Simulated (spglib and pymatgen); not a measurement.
Space group I4/mmm (No. 139); a = b = 8.7659 Å, c = 5.0461 Å, α = β = γ = 90.00°

```
atom  site  symmetry       x       y       z
----  ----  --------  ------  ------  ------
Lu      2a     4/mmm  0.0000  0.0000  0.0000
Zn      8f     ..2/m  0.2500  0.2500  0.2500
Zn      8i      m2m.  0.0000  0.3538  0.0000
Zn      8j      m2m.  0.0000  0.2151  0.5000
```

The cell is strained by -2 % along [110]; perpendicular directions and fractional coordinates are kept.

Problem. What space group results, and how do the sites split?

Solution. Orthorhombic, point group mmm (order 8, from 16), Pearson symbol oF52. Geometry alone; nothing is said of energy. Sites in one of the equivalent settings:

Space group Fmmm (No. 69); a = 5.046 Å, b = 12.149 Å, c = 12.397 Å, α = 90.00°, β = 90.00°, γ = 90.00°

```csv
atom,site,symmetry,x,y,z
Lu,4a,mmm,0.0000,0.0000,0.0000
Zn,8e,..2/m,0.2500,0.2500,0.0000
Zn,8d,.2/m.,0.2500,0.0000,0.2500
Zn,16m,m..,0.0000,0.1769,0.1769
Zn,16m,m..,0.5000,0.1076,0.1076
```

Structure: Materials Project mp-1104393, relaxed with DFT. Analysis: spglib and pymatgen, 0.01 Å.
